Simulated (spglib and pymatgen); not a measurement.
TiGeSb: one structure

The cell below is in an arbitrary setting: basis, origin, orientation and order of atoms are not standard.

```cif
data_Ge2Sb2Ti2
_chemical_formula_sum 'Ge2 Sb2 Ti2'
_space_group_name_H-M_alt 'P 1'
_space_group_IT_number 1
_cell_length_a 9.77368
_cell_length_b 9.04631
_cell_length_c 5.23239
_cell_angle_alpha 106.810
_cell_angle_beta 57.632
_cell_angle_gamma 51.981
loop_
_space_group_symop_operation_xyz
  'x, y, z'
loop_
_atom_site_label
_atom_site_type_symbol
_atom_site_fract_x
_atom_site_fract_y
_atom_site_fract_z
_atom_site_occupancy
Ge1 Ge 0.95824 0.27739 0.72587 1
Ge2 Ge 0.95824 0.27739 0.22587 1
Sb1 Sb 0.84178 0.77739 0.34233 1
Sb2 Sb 0.07470 0.77739 0.60941 1
Ti1 Ti 0.21109 0.77739 0.97302 1
Ti2 Ti 0.70539 0.77739 0.97872 1
```

**Question.** Find the space group, the conventional cell and the occupied Wyckoff positions.

**Answer.** Tetragonal, point group 4/mmm, Pearson symbol tP6; the primitive cell holds 6 atoms. Sites, in one of the equivalent choices of origin:

Space group P4/nmm, origin choice 1 (No. 129); a = b = 3.700 Å, c = 8.255 Å, α = β = γ = 90.00°

| atom | site | symmetry | x | y | z |
|---|---|---|---|---|---|
| Ti | 2c | 4mm | 0.5000 | 0.0000 | 0.2471 |
| Ge | 2a | -4m2 | 0.0000 | 0.0000 | 0.0000 |
| Sb | 2c | 4mm | 0.0000 | 0.5000 | 0.3835 |

Structure: Materials Project mp-1076973, relaxed with DFT. Worked out with spglib and pymatgen to 0.01 Å.
